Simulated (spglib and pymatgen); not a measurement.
NdSi2Rh in Cmcm

Space group Cmcm (No. 63); a = 4.268 Å, b = 16.735 Å, c = 4.223 Å, α = β = γ = 90.00°

```tsv
atom	site	symmetry	x	y	z
Nd	4c	m2m	0.0000	0.3958	0.2500
Si	4c	m2m	0.0000	0.0391	0.2500
Si	4c	m2m	0.0000	0.2497	0.7500
Rh	4c	m2m	0.0000	0.1804	0.2500
```

Task: List all atoms of the conventional cell.

Result: 16 atoms, in fractional coordinates:

| atom | x | y | z |
|---|---|---|---|
| Nd | 0.0000 | 0.3958 | 0.2500 |
| Nd | 0.0000 | 0.6042 | 0.7500 |
| Nd | 0.5000 | 0.1042 | 0.7500 |
| Nd | 0.5000 | 0.8958 | 0.2500 |
| Si | 0.0000 | 0.0391 | 0.2500 |
| Si | 0.0000 | 0.9609 | 0.7500 |
| Si | 0.5000 | 0.4609 | 0.7500 |
| Si | 0.5000 | 0.5391 | 0.2500 |
| Si | 0.0000 | 0.2497 | 0.7500 |
| Si | 0.0000 | 0.7503 | 0.2500 |
| Si | 0.5000 | 0.2503 | 0.2500 |
| Si | 0.5000 | 0.7497 | 0.7500 |
| Rh | 0.0000 | 0.1804 | 0.2500 |
| Rh | 0.0000 | 0.8196 | 0.7500 |
| Rh | 0.5000 | 0.3196 | 0.7500 |
| Rh | 0.5000 | 0.6804 | 0.2500 |

The structure is the DFT-relaxed one (GGA, GGA+U or r2SCAN) of Materials Project entry mp-1025495. (spglib and pymatgen; tolerance 0.01 Å.)
